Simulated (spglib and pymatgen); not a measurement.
The cell below is in an arbitrary setting: basis, origin, orientation and order of atoms are not standard.

```
CELL_PARAMETERS angstrom
      0.42636    -5.63097    -0.53846
     -5.94576    -0.68211     2.42527
      4.25838     6.50798    -4.92352
ATOMIC_POSITIONS crystal
  Ge 0.05486 0.29774 0.12712
  Ge 0.43834 0.29774 0.62712
  Ge 0.55486 0.92488 0.12712
  Ge 0.93834 0.92488 0.62712
  Rh 0.24204 0.65793 0.12712
  Rh 0.74204 0.56469 0.12712
  Rh 0.25116 0.65793 0.62712
  Rh 0.75116 0.56469 0.62712
```

Question: Find the space group, the conventional cell and the occupied Wyckoff positions.

Answer: Orthorhombic, point group mmm, Pearson symbol oP8; the primitive cell holds 8 atoms. Sites, in one of the equivalent choices of origin:

Space group Pnma (No. 62); a = 5.673 Å, b = 3.294 Å, c = 6.457 Å, α = β = γ = 90.00°

```json
[
 {"atom": "Ge", "site": "4c", "symmetry": ".m.", "x": "0.1917", "y": "0.2500", "z": "0.5636"},
 {"atom": "Rh", "site": "4c", "symmetry": ".m.", "x": "0.0046", "y": "0.2500", "z": "0.2034"}
]
```

Coordinates from mp-22239 of the Materials Project (computed, not measured). By spglib and pymatgen, symprec 0.01 Å.
